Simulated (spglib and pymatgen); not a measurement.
```cif
data_Ca2Cd6O8
_chemical_formula_sum 'Ca2 Cd6 O8'
_space_group_name_H-M_alt 'Cmmm'
_space_group_IT_number 65
_space_group_name_Hall '-C 2 2'
_cell_length_a 6.66730
_cell_length_b 9.46778
_cell_length_c 3.37048
_cell_angle_alpha 90.000
_cell_angle_beta 90.000
_cell_angle_gamma 90.000
loop_
_atom_site_label
_atom_site_type_symbol
_atom_site_symmetry_multiplicity
_atom_site_Wyckoff_symbol
_atom_site_fract_x
_atom_site_fract_y
_atom_site_fract_z
_atom_site_occupancy
Ca1 Ca 2 b 0.00000 0.50000 0.00000 1
Cd1 Cd 4 f 0.25000 0.25000 0.50000 1
Cd2 Cd 2 a 0.00000 0.00000 0.00000 1
O1 O 4 i 0.00000 0.24944 0.00000 1
O2 O 4 h 0.24853 0.50000 0.50000 1
```

Problem. How many optical modes are there at Γ, of which symmetry, and which show in IR and Raman spectra?

Solution. Point group mmm, 8 atoms in the primitive cell, 24 modes. Γ = 2Ag + 2B1g + B2g + B3g + Au + 5B1u + 6B2u + 6B3u. Acoustic: B1u + B2u + B3u. IR active: 4B1u + 5B2u + 5B3u. Raman active: 2Ag + 2B1g + B2g + B3g. Silent: Au. (Labels as in phonopy's character tables, standard setting.)

The structure is the DFT-relaxed one (GGA, GGA+U or r2SCAN) of Materials Project entry mp-760403. (spglib and pymatgen; tolerance 0.01 Å.)
